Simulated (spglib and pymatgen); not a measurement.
**Ce10Ga5Br4: a form to analyse**

A powder of Ce$_{10}$Ga$_{5}$Br$_{4}$ is tetragonal.

Simulated powder pattern, Ag Kα, λ = 0.560885 Å (kinematic, ideal powder, no thermal factors, no anomalous dispersion; the 18 strongest lines at most, above 1 %, up to 2θ = 30°):

| 2θ (°) | I/Imax (%) |
|---|---|
| 8.10 | 6.1 |
| 9.11 | 6.8 |
| 11.46 | 19 |
| 11.51 | 100 |
| 11.64 | 12 |
| 12.82 | 51 |
| 12.98 | 19 |
| 14.20 | 12 |
| 18.17 | 8.1 |
| 18.20 | 19 |
| 19.18 | 17 |
| 20.03 | 10 |
| 22.40 | 8.4 |
| 23.07 | 14 |
| 23.14 | 8.0 |
| 23.25 | 7.1 |
| 24.46 | 7.7 |
| 27.11 | 7.6 |

Q: What lattice and cell parameters give these lines?

A: Centring I, a = 7.942 Å, b = 7.942 Å, c = 31.761 Å, α = 90.00°, β = 90.00°, γ = 90.00°. Lines: 8.10° (008)+(200), 9.11° (211), 11.46° (220)+(208), 11.51° (217), 11.64° (1 1 10)+(222), 12.82° (310), 12.98° (2 0 10)+(312), 14.20° (0 0 14)+(316), 18.17° (420)+(2 0 16), 18.20° (417), 19.18° (3 1 14)+(4 0 10), 20.03° (3 3 10)+(2 0 18), 22.40° (3 3 14)+(0 0 22), 23.07° (527), 23.14° (5 1 10)+(4 2 14), 23.25° (2 1 21)+(4 3 11), 24.46° (600)+(0 0 24), 27.11° (547)+(2 1 25). The structure behind the pattern has space group I4/mcm (No. 140); the lines alone need not fix it.

Coordinates from mp-571439 of the Materials Project (computed, not measured). By spglib and pymatgen, symprec 0.01 Å.
